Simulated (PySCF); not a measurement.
Gas-phase reaction: AlCl2NH2 = AlCl2 + NH2

Energies from PySCF, thermal terms from the rigid-rotor harmonic-oscillator model, ideal gas at 1 bar. † marks an energy on the PBE0/def2-TZVP geometry and frequencies; other levels use their own. CCSD(T) freezes the core. 6-31G* has spherical d functions here. Open shells (unrestricted): AlCl2 (multiplicity 2), NH2 (multiplicity 2); the rest are closed-shell singlets. B3LYP is the form with VWN-RPA correlation. AlCl2NH2: computed as isolated molecules; such fragments, hydroxides, amides, oligomers or adducts are transient or little studied in the gas. CCSD(T) isn't extrapolated to the basis-set limit; its ΔH°(298 K) is 431.6 kJ in def2-SVP and 443.0 kJ in def2-TZVPP. The harmonic model lacks anharmonicity and excited electronic states, which grow with temperature; levels with a mode under 35 cm⁻¹ are left out.

ΔH° and ΔS° at 298 K: B3LYP/def2-TZVP† 423 kJ, 162 J/K; CCSD(T)/def2-SVP† 432 kJ, 162 J/K; HF/6-31G* 316 kJ, 164 J/K.

With the heat capacities included, give log10 K (1 bar) at 600, 1400, 1600, 2000, 2500 K from B3LYP/def2-TZVP†, CCSD(T)/def2-SVP†, HF/6-31G*.


```json
[
 {"T (K)": "600", "B3LYP/def2-TZVP†": "-28.4", "CCSD(T)/def2-SVP†": "-29.2", "HF/6-31G*": "-19.0"},
 {"T (K)": "1400", "B3LYP/def2-TZVP†": "-7.7", "CCSD(T)/def2-SVP†": "-8.0", "HF/6-31G*": "-3.5"},
 {"T (K)": "1600", "B3LYP/def2-TZVP†": "-5.8", "CCSD(T)/def2-SVP†": "-6.0", "HF/6-31G*": "-2.1"},
 {"T (K)": "2000", "B3LYP/def2-TZVP†": "-3.1", "CCSD(T)/def2-SVP†": "-3.4", "HF/6-31G*": "-0.2"},
 {"T (K)": "2500", "B3LYP/def2-TZVP†": "-1.0", "CCSD(T)/def2-SVP†": "-1.2", "HF/6-31G*": "1.3"}
]
```
